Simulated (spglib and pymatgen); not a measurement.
```
CELL_PARAMETERS angstrom
      2.22198     1.28286     7.25989
     -2.22198     1.28286     7.25989
      0.00000    -2.56572     7.25989
ATOMIC_POSITIONS crystal
  Te 0.50000 0.50000 0.50000
  Pb 0.74172 0.74172 0.74172
  Pb 0.25828 0.25828 0.25828
  S  0.00000 0.00000 0.00000
```

Problem. Give the reciprocal lattice vectors (with 2π) and the volume of the Brillouin zone.

Solution. rows in 1/Å:
```
 1.4139   0.8163   0.2885
-1.4139   0.8163   0.2885
 0.0000  -1.6326   0.2885
```

Zone volume 1.998 Å⁻³.

Problem. How many irreducible k-points remain of a Γ-centred 10×10×10 mesh, with time reversal?

Solution. 116 of 1000.

Problem. Give a standard band path and its points in this reciprocal basis.

Solution. One answer among several that fit: the path of Hinuma et al. (seekpath, lattice type hR1): Γ–T, T–H_2, H_0–L, L–Γ, Γ–S_0, S_2–F, F–Γ.

```csv
point,k1,k2,k3
Γ,0.0000,0.0000,0.0000
T,0.5000,0.5000,0.5000
H_2,0.8125,0.1875,0.5000
H_0,0.5000,-0.1875,0.1875
L,0.5000,0.0000,0.0000
S_0,0.3437,-0.3437,0.0000
S_2,0.6563,0.0000,0.3437
F,0.5000,0.0000,0.5000
```

Structure: Materials Project mp-1217283, relaxed with DFT. Worked out with spglib and pymatgen to 0.01 Å.
